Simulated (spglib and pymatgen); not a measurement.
Film: Eu5Ge3, I4/mcm (No. 140), a = b = 7.9049 Å, c = 14.9883 Å, α = β = γ = 90.00°.

Substrate: GaAs, F-43m (No. 216), a = b = c = 5.7502 Å, α = β = γ = 90.00°; face (110).

Problem. How well do low-index faces of Eu5Ge3 match GaAs (110)? Give a small common cell within about 3 % in length and 1 % in angle.

Solution. One answer among several that fit: lattice matching after Zur and McGill, cells up to 250 Å², about 3 % in length and 1 % in angle, strain as put on the film; geometry alone, chemistry at the interface ignored.

```json
[
 {"film face": "(001)", "film meshes": "none", "substrate meshes": "–", "area (Å²)": "–", "side 1 (Å)": "–", "side 2 (Å)": "–", "angle (°)": "–", "strain 1 (%)": "–", "strain 2 (%)": "–"},
 {"film face": "(100)", "film meshes": "none", "substrate meshes": "–", "area (Å²)": "–", "side 1 (Å)": "–", "side 2 (Å)": "–", "angle (°)": "–", "strain 1 (%)": "–", "strain 2 (%)": "–"},
 {"film face": "(110)", "film meshes": "none", "substrate meshes": "–", "area (Å²)": "–", "side 1 (Å)": "–", "side 2 (Å)": "–", "angle (°)": "–", "strain 1 (%)": "–", "strain 2 (%)": "–"},
 {"film face": "(101)", "film meshes": "2", "substrate meshes": "6", "area (Å²)": "140.3", "side 1 (Å)": "8.13", "side 2 (Å)": "17.25", "angle (°)": "90.0", "strain 1 (%)": "+2.9", "strain 2 (%)": "+1.8"}
]
```

GaAs: The structure is the DFT-relaxed one (GGA, GGA+U or r2SCAN) of Materials Project entry mp-2534.

Coordinates from mp-1188934 of the Materials Project (computed, not measured). (spglib and pymatgen; tolerance 0.01 Å.)
